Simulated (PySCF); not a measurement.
trifluoroiodomethane cation (CF₃I), SMILES FC(F)(F)I (connectivity only; charge and spin as stated), charge +1, multiplicity 2.

Coordinates come from a PBE0-D3(BJ)/def2-SVP optimisation. The geometry has at least one imaginary mode, so it is a saddle point at that level. The spin state was assumed, not searched. The def2 effective core potentials stand for the cores of I; spin–orbit coupling is left out.

Method: PySCF 2.14.0 with TDA-M06-2X/def2-SVPD.

Vertical excitations. The molecule is in vacuum.

Computed UV-visible absorptions:
| state | energy (eV) | λ (nm) | f | main pairs |
|---|---|---|---|---|
| root 1 | 0.05 | 23185 | 0.000 | β HOMO→LUMO 99 % |
| root 2 | 1.76 | 706 | 0.000 | β HOMO−1→LUMO 99 % |
| root 3 | 3.96 | 313 | 0.000 | α HOMO→LUMO 12 %, β HOMO→LUMO+1 88 % |
| root 4 | 4.38 | 283 | 0.004 | α HOMO−1→LUMO 43 %, β HOMO−1→LUMO+1 55 % |
| root 5 | 4.70 | 264 | 0.000 | α HOMO→LUMO 88 %, β HOMO→LUMO+1 12 % |
| root 6 | 5.74 | 216 | 0.000 | α HOMO−2→LUMO 99 % |
| root 7 | 7.44 | 167 | 0.002 | β HOMO−2→LUMO 99 % |
| root 8 | 7.51 | 165 | 0.693 | α HOMO−1→LUMO 45 %, β HOMO−1→LUMO+1 35 %, β HOMO−4→LUMO 10 % |
| root 9 | 8.20 | 151 | 0.000 | β HOMO−3→LUMO 99 % |
| root 10 | 8.31 | 149 | 0.160 | β HOMO−4→LUMO 89 % |
Unrestricted roots are not spin-pure.
